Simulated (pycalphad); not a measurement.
An equivalent pycalphad script:

```python
from pycalphad import Database, equilibrium, calculate, variables as v
import numpy as np
db = Database('COST507.tdb')
comps = ['AL', 'CU', 'VA']
phases = ['ALCU_DELTA', 'ALCU_EPSILON', 'ALCU_ETA', 'ALCU_PRIME', 'ALCU_THETA', 'ALCU_ZETA', 'BCC_A2', 'FCC_A1', 'GAMMA_D83', 'GAMMA_H', 'LIQUID']
eq = equilibrium(db, comps, phases, {v.X('CU'): 0.471, v.T: np.arange(2050, 499, -40), v.P: 101325, v.N: 1}, output=['HM', 'SM'])
```

All values are pycalphad results on the COST 507 light-alloy database (1999) (1 atm), not direct measurements. The data set is of 1999 and partly superseded. Phase fractions are per mole of atoms.

Results at three of the temperatures:

```
T = 1890.00 K, P = 101325 Pa, N = 1 mol of atoms
G = -141873 J/mol, H = 43035 J/mol, S = 97.84 J/(mol K)  (SER reference)
chemical potentials (J/mol): Al -135211, Cu -149356
phase             fraction      x(Al)      x(Cu)
LIQUID              1.0000     0.5290     0.4710
```

```
T = 1850.00 K, P = 101325 Pa, N = 1 mol of atoms
G = -137973 J/mol, H = 41777 J/mol, S = 97.16 J/(mol K)  (SER reference)
chemical potentials (J/mol): Al -131277, Cu -145494
phase             fraction      x(Al)      x(Cu)
LIQUID              1.0000     0.5290     0.4710
```

```
T = 1090.00 K, P = 101325 Pa, N = 1 mol of atoms
G = -69883 J/mol, H = 18032 J/mol, S = 80.66 J/(mol K)  (SER reference)
chemical potentials (J/mol): Al -62139, Cu -78580
phase             fraction      x(Al)      x(Cu)
LIQUID              1.0000     0.5290     0.4710
```

Changes of the phase set, refined by bisection:

```json
[
 {"T (K)": "1075.0", "phases above": "liquid", "phases below": "ALCU_EPSILON + liquid"},
 {"T (K)": "898.1", "phases above": "ALCU_EPSILON + liquid", "phases below": "ALCU_ETA + liquid"},
 {"T (K)": "869.0", "phases above": "ALCU_ETA + liquid", "phases below": "ALCU_ETA + ALCU_THETA"}
]
```

Database names, with the compositions (at.%) that they take in these runs: ALCU_EPSILON: Cu 54-56 Al 44-46; ALCU_ETA: Cu 50 Al 49; ALCU_THETA: Al 67 Cu 33.
